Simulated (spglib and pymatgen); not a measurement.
An unreduced description of a crystal follows.

```yaml
crystal:
  lattice:
    - [10.09061, 5.04530, 5.04530]
    - [5.04530, 10.09061, 5.04530]
    - [5.04530, 0.00000, 5.04530]
  atoms:
    - { symbol: O, position: [0.07661, 0.30856, 0.84088] }
    - { symbol: O, position: [0.51307, 0.87210, 0.84088] }
    - { symbol: O, position: [0.51307, 0.84033, 0.37265] }
    - { symbol: O, position: [0.94953, 0.87210, 0.40442] }
    - { symbol: O, position: [0.94953, 0.12210, 0.65442] }
    - { symbol: O, position: [0.51307, 0.12210, 0.09088] }
    - { symbol: O, position: [0.07661, 0.55856, 0.52734] }
    - { symbol: O, position: [0.51307, 0.55856, 0.65442] }
    - { symbol: O, position: [0.07661, 0.55856, 0.09088] }
    - { symbol: O, position: [0.51307, 0.30856, 0.40442] }
    - { symbol: O, position: [0.07661, 0.30856, 0.27734] }
    - { symbol: O, position: [0.94953, 0.87210, 0.96796] }
    - { symbol: O, position: [0.51307, 0.59033, 0.12265] }
    - { symbol: O, position: [0.94953, 0.12210, 0.21796] }
    - { symbol: Pt, position: [0.51307, 0.21533, 0.74765] }
    - { symbol: Pt, position: [0.01307, 0.21533, 0.24765] }
    - { symbol: Pt, position: [0.01307, 0.71533, 0.24765] }
    - { symbol: Pt, position: [0.51307, 0.21533, 0.24765] }
    - { symbol: Tm, position: [0.51307, 0.71533, 0.74765] }
    - { symbol: Tm, position: [0.01307, 0.71533, 0.74765] }
    - { symbol: Tm, position: [0.01307, 0.21533, 0.74765] }
    - { symbol: Tm, position: [0.51307, 0.71533, 0.24765] }
```

**Question.** Reduce this cell to its standard setting and name the space group.

**Answer.** Cubic, point group m-3m, Pearson symbol cF88; the primitive cell holds 22 atoms. Sites, in one of the equivalent choices of origin:

Space group Fd-3m, origin choice 1 (No. 227); a = 10.091 Å, b = 10.091 Å, c = 10.091 Å, α = 90.00°, β = 90.00°, γ = 90.00°

```tsv
atom	site	symmetry	x	y	z
Tm	16c	.-3m	0.1250	0.1250	0.1250
Pt	16d	.-3m	0.6250	0.6250	0.6250
O	48f	2.mm	0.0000	0.0000	0.2818
O	8a	-43m	0.0000	0.0000	0.0000
```

Coordinates from mp-1101257 of the Materials Project (computed, not measured). By spglib and pymatgen, symprec 0.01 Å.
